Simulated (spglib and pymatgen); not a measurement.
Space group P2₁2₁2₁ (No. 19); a = 4.902 Å, b = 5.163 Å, c = 8.428 Å, α = β = γ = 90.00°

```csv
atom,site,symmetry,x,y,z
Sn,4a,1,0.2649,0.0054,0.6229
F,4a,1,0.3990,0.2538,0.2895
F,4a,1,0.0349,0.3766,0.0360
```

Problem. List all atoms of the conventional cell.

Solution. 12 atoms, in fractional coordinates:

```json
[
 {"atom": "Sn", "x": "0.2351", "y": "0.9946", "z": "0.1229"},
 {"atom": "Sn", "x": "0.2649", "y": "0.0054", "z": "0.6229"},
 {"atom": "Sn", "x": "0.7351", "y": "0.5054", "z": "0.8771"},
 {"atom": "Sn", "x": "0.7649", "y": "0.4946", "z": "0.3771"},
 {"atom": "F", "x": "0.1010", "y": "0.7462", "z": "0.7895"},
 {"atom": "F", "x": "0.3990", "y": "0.2538", "z": "0.2895"},
 {"atom": "F", "x": "0.6010", "y": "0.7538", "z": "0.2105"},
 {"atom": "F", "x": "0.8990", "y": "0.2462", "z": "0.7105"},
 {"atom": "F", "x": "0.0349", "y": "0.3766", "z": "0.0360"},
 {"atom": "F", "x": "0.4651", "y": "0.6234", "z": "0.5360"},
 {"atom": "F", "x": "0.5349", "y": "0.1234", "z": "0.9640"},
 {"atom": "F", "x": "0.9651", "y": "0.8766", "z": "0.4640"}
]
```

The structure is the DFT-relaxed one (GGA, GGA+U or r2SCAN) of Materials Project entry mp-7456. By spglib and pymatgen, symprec 0.01 Å.
